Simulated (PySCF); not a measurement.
Gas-phase reaction: 2 GeH2Cl2 → GeHCl3 + HCl + GeH2

Method: PySCF energies plus ideal-gas RRHO corrections (1 bar). † marks an energy on the PBE0/def2-TZVP geometry and frequencies; other levels use their own. CCSD(T) freezes the core. 6-31G* has spherical d functions here. All species are closed-shell singlets. B3LYP is the form with VWN-RPA correlation. Ge: all electrons, no relativistic terms. GeH2: computed as isolated molecules; such fragments, hydroxides, amides, oligomers or adducts are transient or little studied in the gas. CCSD(T) isn't extrapolated to the basis-set limit; its ΔH°(298 K) is 218.2 kJ in def2-SVP and 231.0 kJ in def2-TZVPP. The harmonic model lacks anharmonicity and excited electronic states, which grow with temperature; levels with a mode under 35 cm⁻¹ are left out.

ΔH° and ΔS° at 298 K: B3LYP/6-31G* 218 kJ, 135 J/K; B3LYP/def2-TZVP† 213 kJ, 135 J/K; CCSD(T)/def2-TZVPP† 231 kJ, 135 J/K; HF/def2-TZVP† 227 kJ, 135 J/K.

### Question
With the heat capacities included, give log10 K (1 bar) at 500, 600, 800, 1800, 2500 K from B3LYP/6-31G*, B3LYP/def2-TZVP†, CCSD(T)/def2-TZVPP†, HF/def2-TZVP†.

### Answer
```json
[
 {"T (K)": "500", "B3LYP/6-31G*": "-15.7", "B3LYP/def2-TZVP†": "-15.1", "CCSD(T)/def2-TZVPP†": "-17.0", "HF/def2-TZVP†": "-16.6"},
 {"T (K)": "600", "B3LYP/6-31G*": "-11.9", "B3LYP/def2-TZVP†": "-11.4", "CCSD(T)/def2-TZVPP†": "-13.0", "HF/def2-TZVP†": "-12.7"},
 {"T (K)": "800", "B3LYP/6-31G*": "-7.2", "B3LYP/def2-TZVP†": "-6.8", "CCSD(T)/def2-TZVPP†": "-8.0", "HF/def2-TZVP†": "-7.7"},
 {"T (K)": "1800", "B3LYP/6-31G*": "0.6", "B3LYP/def2-TZVP†": "0.8", "CCSD(T)/def2-TZVPP†": "0.2", "HF/def2-TZVP†": "0.4"},
 {"T (K)": "2500", "B3LYP/6-31G*": "2.2", "B3LYP/def2-TZVP†": "2.4", "CCSD(T)/def2-TZVPP†": "2.0", "HF/def2-TZVP†": "2.1"}
]
```
